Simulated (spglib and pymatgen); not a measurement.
Space group Immm (No. 71); a = 4.125 Å, b = 9.696 Å, c = 12.206 Å, α = β = γ = 90.00°

```tsv
atom	site	symmetry	x	y	z
Lu	2c	mmm	0.0000	0.0000	0.5000
Lu	4i	mm2	0.0000	0.0000	0.1654
Ga	8l	m..	0.0000	0.2846	0.3759
Ga	8l	m..	0.0000	0.3718	0.1713
Ir	2b	mmm	0.5000	0.0000	0.0000
Ir	4g	m2m	0.0000	0.2235	0.0000
```

Task: Decompose the zone-centre vibrations into irreducible representations and say which are IR or Raman active.

Result: Point group mmm, 14 atoms in the primitive cell, 42 modes. Γ = 6Ag + 3B1g + 3B2g + 6B3g + 2Au + 8B1u + 8B2u + 6B3u. Acoustic: B1u + B2u + B3u. IR active: 7B1u + 7B2u + 5B3u. Raman active: 6Ag + 3B1g + 3B2g + 6B3g. Silent: 2Au. (Labels as in phonopy's character tables, standard setting.)

The structure is the DFT-relaxed one (GGA, GGA+U or r2SCAN) of Materials Project entry mp-1104032. By spglib and pymatgen, symprec 0.01 Å.
